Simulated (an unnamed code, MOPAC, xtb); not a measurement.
Breaking a bond: PH, triplet.

- GFN1-xTB (xtb)
- ROCCSDTQ = unnamed code with CCSDTQ on ROHF/cc-pVDZ, frozen core
- CASSCF(6,5)/cc-pVDZ (unnamed code)
- PM3, unrestricted, heats of formation (MOPAC)

Energies are in kcal/mol, each relative to the lowest point of its own curve near equilibrium.

```
R / Å  GFN1-xTB  ROCCSDTQ  CASSCF(6,5)   PM3
-----  --------  --------  -----------  ----
1.08       50.0      56.9         56.8  11.0
1.14       28.7      35.5         35.4   5.6
1.21       13.5      18.5         18.5   2.0
1.27        5.9       9.2          9.3   0.5
1.34        1.4       2.9          3.0   0.0
1.37        0.5       1.4          1.5   0.1
1.43        0.0       0.0          0.0   0.9
1.48        0.7       0.2          0.1   2.1
1.52        1.8       1.1          0.8   3.6
1.54        2.5       1.7          1.3   4.4
1.63        6.8       5.7          4.9   9.6
1.75       14.7      12.9         11.5  19.2
1.91       27.7      23.7         21.3  34.0
2.11       44.9      36.4         33.0  48.8
2.37       65.3      49.1         44.5  70.8
2.58       79.8         —         50.4  77.7
2.86       95.3         —         54.5  82.9
3.10      105.3         —         56.2  85.0
3.50      116.1         —         57.2  86.3
3.85          —         —         57.6  86.6
4.30          —         —         57.7  86.7
4.96          —         —         57.8  86.7
5.60          —         —         57.8  86.7
```

At the longest distance, 5.60 Å, PM3 lies highest above its minimum (86.7 kcal/mol) and CASSCF(6,5) lowest (57.8 kcal/mol).

A dash means that the run gave no value there, or that the column was ended at a point which the program doubted or which failed a test of continuity chosen for this set; such a test can also cut sound points.

The T1 diagnostic of CCSD on the restricted reference of ROCCSDTQ exceeds 0.045 at 2.11 to 2.58 Å.
